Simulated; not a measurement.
A self-consistent single point of WSi2 (I4/mmm, 3 atoms in the cell) with the unnamed code.

Method of the run: BLYP, PAW files made with PBE (plane waves; the unnamed code).

```
CELL_PARAMETERS angstrom
     -1.64448     1.64448     4.01131
      1.64448    -1.64448     4.01131
      1.64448     1.64448    -4.01131
ATOMIC_POSITIONS crystal
  Si 0.66500 0.66500 0.00000
  Si 0.33500 0.33500 0.00000
  W  0.00000 0.00000 0.00000
```

Reference input (self-consistent single point, DFT, LDA (PW92), plane waves, PAW files made with PBE): basis.ecutwfc = 420 eV; kpoints.mp_grid.grid = 10 10 10; hamiltonian.xc = lda; hamiltonian.pseudopotentials = {kind: paw} (an earlier, softer set of the program's PAW files); scf.occupations.method = cold; scf.occupations.width = 0.272 eV. This run's input differs from it in these lines:

Input for the unnamed code:
```diff
@@ -14,3 +14,3 @@
 hamiltonian:
-  xc: lda
+  xc: blyp
   pseudopotentials: { paw: { folder: ./paw }, kind: paw }
```

The program printed (abridged):

```
SCF iter   1: F=—  HF=-11689.132966 eV  |F-HF|=—  |Δ(HF+E_count)|=         —  Δρ=4.53e-2  dr2=1.08e0  ethr=3.10e-3  ⟨swp⟩=5.0  Hψ=8571  notcnv=0
all-band conjugate gradients solve this SCF's bands
preconditioner: auto → Kerker (q_TF=auto, 2.436 Å⁻¹)
SCF iter   2: F=—  HF=-11688.944269 eV  |F-HF|=—  |Δ(HF+E_count)|=   1.89e-1  S|Δr|=    0.00e0  Δρ=2.23e-2  dr2=1.64e-1  ethr=3.10e-3  ⟨swp⟩=2.3  Hψ=2839  notcnv=0
   [... lines left out ...]
SCF iter   5: F=—  HF=-11688.931260 eV  |F-HF|=—  |Δ(HF+E_count)|=   1.21e-4  S|Δr|=    0.00e0  Δρ=1.58e-4  dr2=1.04e-5  ethr=1.07e-6  ⟨swp⟩=2.0  Hψ=2097  notcnv=0
SCF iter   6: F=—  HF=-11688.931261 eV  |F-HF|=—  |Δ(HF+E_count)|=   5.24e-7  S|Δr|=    0.00e0  Δρ=2.82e-5  dr2=3.07e-7  ethr=4.72e-8  ⟨swp⟩=2.0  Hψ=2208  notcnv=0
SCF iter   7: F=-11688.931261 eV  HF=-11688.931261 eV  |F-HF|=1.06e-9  |Δ(HF+E_count)|=   1.44e-7  S|Δr|=    0.00e0  Δρ=4.44e-6  dr2=6.92e-9  ethr=4.55e-10  ⟨swp⟩=5.1  Hψ=6991  notcnv=0
SCF 1 converged in 7 iterations: F = -11688.931261 eV  dr2 = 6.92e-9
Stability not checked (fill_not_monotonic)
Free energy (F): -11688.931261 eV
Internal energy: -11688.938485 eV  (E = F + TS)
E sigma→0 (E₀):  -11688.933669 eV
Entropy (-TS):   0.007224 eV (2.408 meV/atom)
Fermi energy:    15.747926 eV
--- Forces (eV/Å), atoms counted from 1 ---
  atom   1  Si     0.00000000     0.00000000    -0.15361868
  atom   2  Si    -0.00000000     0.00000000     0.15361868
  atom   3  W     -0.00000000     0.00000000     0.00000000
--- Stress (GPa, compression-positive) ---
       -1.380788      -0.000000      -0.000000
       -0.000000      -1.380788       0.000000
        0.000000       0.000000      -4.290552
  P = ⅓ Tr σ = -2.3507 GPa (-23.507 kbar)
  The stress holds the Pulay correction. Without it, at fixed plane waves, as pw.x and ABINIT print it: P = -2.3713 GPa
```

The run converged in 7 iterations. Against the reference run the pressure goes from -18.72 to -2.35 GPa and the largest force goes from 0.190 to 0.154 eV/Å.

The starting cell has typed, rounded lattice constants, without a prior relaxation at this level. Its lattice was rescaled by a random factor within 2.5 % of one. Spin polarisation is off. The unnamed code's pressure includes its estimate of the finite-basis (Pulay) stress.
